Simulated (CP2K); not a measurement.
Several settings converged on Sn (Imma, 2 atoms in the cell)

```yaml
crystal:
  lattice:
    - [4.43169, 0.00000, 0.00000]
    - [-3.28391, 2.97587, 0.00000]
    - [-0.57389, -1.48793, 4.13480]
  atoms:
    - { symbol: Sn, position: [0.26568, 0.76568, 0.50000] }
    - { symbol: Sn, position: [0.00000, 0.00000, 0.00000] }
```

Base method: PBE, GPW, DZVP-MOLOPT-SR-GTH basis, GTH-PBE potentials (GTH_POTENTIALS) in CP2K.

Base settings: CUTOFF = 400 Ry; REL_CUTOFF = 50 Ry; SMEAR/METHOD = GAUSSIAN; SIGMA = 0.1 eV; KPOINTS/SCHEME = MONKHORST-PACK 5 5 5; XC_FUNCTIONAL = PBE; Sn/BASIS_SET = DZVP-MOLOPT-SR-GTH; Sn/POTENTIAL = GTH-PBE-q4; METHOD = GPW; EPS_DEFAULT = 1e-10.

**The k-point mesh at a smearing width of 0.05 eV**

In this ladder: SIGMA = 0.05 eV. Moved along: GAMMA_CENTERED.

The second cell is the first with its lattice scaled by 0.98.

| KPOINTS/SCHEME | free energy less the last step's (meV/atom) | energy of the compressed cell less the first (meV/atom) | pressure (GPa) | largest difference of a force vector from the last step's (eV/Å) |
|---|---|---|---|---|
| MONKHORST-PACK 4 4 4 | 45.09 | 53.23 | 3.26 | 0.015 |
| MONKHORST-PACK 5 5 5 | 4.40 | 58.95 | 3.85 | 0.013 |
| MONKHORST-PACK 6 6 6 | 9.48 | 54.04 | 3.36 | 0.008 |
| MONKHORST-PACK 7 7 7 | -13.19 | 52.17 | 3.23 | 0.025 |
| MONKHORST-PACK 9 9 9 | 6.27 | 54.87 | 3.46 | 0.002 |
| MONKHORST-PACK 11 11 11 | 1.13 | 55.12 | 3.47 | 0.007 |
| MONKHORST-PACK 13 13 13 | 0.00 | 54.18 | 3.38 | 0.000 |

Coarsest KPOINTS/SCHEME that holds the energy of the compressed cell less the first within 0.5 meV/atom: not settled: the last two steps still differ by 0.94 meV/atom, over half the tolerance, so the ladder does not show it.

Coarsest KPOINTS/SCHEME that holds the free energy within 5 meV/atom of the last step, with all finer ones: MONKHORST-PACK 11 11 11; the step before is off by 6.3 meV/atom.

Coarsest KPOINTS/SCHEME that holds the forces within 0.02 eV/Å of the last step, with all finer ones: MONKHORST-PACK 9 9 9; the step before is off by 0.025 eV/Å.

**The width of Gaussian smearing**

In this ladder: KPOINTS/SCHEME = MONKHORST-PACK 8 8 8; GAMMA_CENTERED = T.

Narrow widths need finer meshes than wide ones, so the last steps can hold mesh noise.

| SIGMA | free energy less the last step's (meV/atom) | energy extrapolated to zero width less the last step's (meV/atom) |
|---|---|---|
| 1 eV | -128.42 | -4.90 |
| 0.5 eV | -34.64 | -2.28 |
| 0.3 eV | -12.81 | -0.07 |
| 0.2 eV | -5.37 | 0.39 |
| 0.1 eV | -0.94 | 0.10 |
| 0.05 eV | 0.00 | 0.00 |

Widest SIGMA that holds the energy extrapolated to zero width within 0.5 meV/atom of the last step, with all finer ones: 0.3 eV; the step before is off by 2.3 meV/atom.

Widest SIGMA that holds the free energy within 5 meV/atom of the last step, with all finer ones: 0.1 eV; the step before is off by 5.4 meV/atom.

The extrapolation to zero width removes most of the smearing's effect on the energy.

**The number of bands**

The mesh stays at the base's, so the ladder's end is converged at best in this setting alone.

```tsv
ADDED_MOS	free energy less the last step's (meV/atom)
1	5.52
2	0.00
3	0.00
6	0.00
10	0.00
16	0.00
22	0.00
```

Coarsest ADDED_MOS that holds the free energy within 1 meV/atom of the last step, with all finer ones: 2; the step before is off by 5.5 meV/atom.

On the base run: the starting cell has typed, rounded lattice constants, without a prior relaxation at this level. Its lattice was rescaled by up to half a per cent. One atom was moved a little off its site on purpose. Values carry the incompleteness of an atom-centred basis. In the base run, with a pressure of about 4 GPa the cell is away from its equilibrium volume at this level. Without a gap this mesh is coarse (it stands for a supercell whose shortest vector is 16 Å).
